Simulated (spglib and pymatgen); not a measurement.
```cif
data_La12Ni42
_chemical_formula_sum 'La12 Ni42'
_space_group_name_H-M_alt 'R-3m :H'
_space_group_IT_number 166
_space_group_name_Hall '-R 3 2"'
_cell_length_a 5.01598
_cell_length_b 5.01598
_cell_length_c 36.97624
_cell_angle_alpha 90.000
_cell_angle_beta 90.000
_cell_angle_gamma 120.000
loop_
_atom_site_label
_atom_site_type_symbol
_atom_site_symmetry_multiplicity
_atom_site_Wyckoff_symbol
_atom_site_fract_x
_atom_site_fract_y
_atom_site_fract_z
_atom_site_occupancy
La1 La 6 c 0.00000 0.00000 0.05058 1
La2 La 6 c 0.00000 0.00000 0.14687 1
Ni1 Ni 3 b 0.00000 0.00000 0.50000 1
Ni2 Ni 6 c 0.00000 0.00000 0.27847 1
Ni3 Ni 6 c 0.00000 0.00000 0.38765 1
Ni4 Ni 9 e 0.00000 0.50000 0.00000 1
Ni5 Ni 18 h 0.00112 0.50056 0.10850 1
```

Problem. Decompose the zone-centre vibrations into irreducible representations and say which are IR or Raman active.

Solution. Point group -3m, 18 atoms in the primitive cell, 54 modes. Γ = 6A1g + A2g + 7Eg + 2A1u + 9A2u + 11Eu. Acoustic: A2u + Eu. IR active: 8A2u + 10Eu. Raman active: 6A1g + 7Eg. Silent: A2g + 2A1u. (Labels as in phonopy's character tables, standard setting.)

Problem. State what symmetry allows for the dielectric, piezoelectric and elastic tensors.

Solution. 
| Quantity | Value |
|---|---|
| Point group | -3m |
| Centre of inversion | yes |
| Chiral (Sohncke) group | no |
| Spontaneous polarisation | forbidden |
| Dielectric tensor | 2 independent; non-zero ε11, ε22, ε33 |
| Piezoelectric tensor | all zero |
| Elastic tensor | 6 independent; non-zero C11, C12, C13, C14, C22, C23, C24, C33, C44, C55, C56, C66 |

(Cartesian frame: a along x, b in the xy plane; Voigt indices.)

Structure: Materials Project mp-1188908, relaxed with DFT. Worked out with spglib and pymatgen to 0.01 Å.
